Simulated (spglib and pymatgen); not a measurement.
# TlCoCl₃ in C2/m

```cif
data_Cl12Co4Tl4
_chemical_formula_sum 'Tl4 Co4 Cl12'
_space_group_name_H-M_alt 'C2/m'
_space_group_IT_number 12
_space_group_name_Hall '-C 2y'
_cell_length_a 12.21675
_cell_length_b 7.03646
_cell_length_c 5.91446
_cell_angle_alpha 90.000
_cell_angle_beta 90.145
_cell_angle_gamma 90.000
loop_
_atom_site_label
_atom_site_type_symbol
_atom_site_symmetry_multiplicity
_atom_site_Wyckoff_symbol
_atom_site_fract_x
_atom_site_fract_y
_atom_site_fract_z
_atom_site_occupancy
Tl1 Tl 4 i 0.32896 0.00000 0.25852 1
Co1 Co 2 a 0.00000 0.00000 0.00000 1
Co2 Co 2 c 0.50000 0.50000 0.50000 1
Cl1 Cl 4 i 0.16010 0.00000 0.75280 1
Cl2 Cl 8 j 0.07835 0.23709 0.25220 1
```

Decompose the zone-centre vibrations into irreducible representations and say which are IR or Raman active.

Point group 2/m, 10 atoms in the primitive cell, 30 modes. Γ = 7Ag + 5Bg + 7Au + 11Bu. Acoustic: Au + 2Bu. IR active: 6Au + 9Bu. Raman active: 7Ag + 5Bg. Silent: none. (Labels as in phonopy's character tables, standard setting.)

Which tensor components does the point group allow?


```
Property                                                                                                    Result
------------------------  ----------------------------------------------------------------------------------------
Point group                                                                                                    2/m
Centre of inversion                                                                                            yes
Chiral (Sohncke) group                                                                                          no
Spontaneous polarisation                                                                                 forbidden
Dielectric tensor                                                       4 independent; non-zero ε11, ε22, ε33, ε13
Piezoelectric tensor                                                                                      all zero
Elastic tensor            13 independent; non-zero C11, C12, C13, C15, C22, C23, C25, C33, C35, C44, C46, C55, C66
```

(Cartesian frame: b along y, a along x; Voigt indices.)

Coordinates from mp-2353285 of the Materials Project (computed, not measured). Worked out with spglib and pymatgen to 0.01 Å.
